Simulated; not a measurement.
DFT, PBE, plane waves, the program's default PAW files: CaCl2, atoms displaced (from the phase in space group 136, mp-22904) (Cl4Ca2), 6 atoms. Basis and mesh were picked for this test and aren't claimed converged.

```yaml
cell: 6.41, 6.41, 4.18 Å; 90, 90, 90°
distance_to_the_nearest_atom: 2.69 to 2.74 Å
task: md
k mesh: 2×2×4
hamiltonian.xc: pbe
kind_of_files: paw
scf.occupations.method: fermi_dirac
scf.occupations.width: 0.05 eV
output.forces: true
md.timestep: 1 fs
md.n_steps: 12
md.ensemble: nve
md.temperature: 1000 K
md.initial_velocities: maxwell_boltzmann
md.seed: 7
binding of workers (--pin): off
k-point pools (--kpoint-pools): 1
memory maximum (--max-ram): 8GiB
accuracy: medium (default)
basis.precision: auto (default)
basis.xc_grid: 2 (default)
scf.mixing.preconditioner: auto (default)
scf.convergence.dr2_threshold: 6e-09 (default)
scf.lower_state_search: light (default)
k-points after symmetry: 12
bands_at_the_start: 30
electrons: 48
plane waves at Γ: 3337
cutoff (eV): 420
FFT grid: 45×45×30
symmetry_operations: 1
```

One run each.

All on 4 threads. Base settings, kept where nothing else is said: scf.eigensolver.kind = auto (default), scf.mixing.algorithm = auto (default) (md.density_extrapolation not set). The settings tried:
- md.density_extrapolation = second_order
- md.density_extrapolation = transplant
- the base settings
- scf.mixing.algorithm = broyden
- scf.eigensolver.kind = davidson
- scf.mixing.algorithm = anderson
- md.density_extrapolation = none

Problem. Predict which of these converge in the fewest SCF iterations (all cycles of the run, searches included).

Solution. Fewest SCF iterations (all cycles of the run, searches included): md.density_extrapolation = second_order (36). Most among those that reach the base run's result: md.density_extrapolation = none (84). All converged.

```
setting                                  SCF iterations (all cycles of the run, searches included)  applications of H to a band        end
---------------------------------------  ---------------------------------------------------------  ---------------------------  ---------
md.density_extrapolation = second_order                                                         36                        47998  converged
the base settings                                                                               56                        61309  converged
scf.mixing.algorithm = broyden                                                                  56                        57238  converged
scf.mixing.algorithm = anderson                                                                 56                        57610  converged
scf.eigensolver.kind = davidson                                                                 59                        78361  converged
md.density_extrapolation = transplant                                                           67                        82253  converged
md.density_extrapolation = none                                                                 84                        75058  converged
```

An iteration's cost differs between solvers, so these counts don't give the time.

Keys are those of the program.
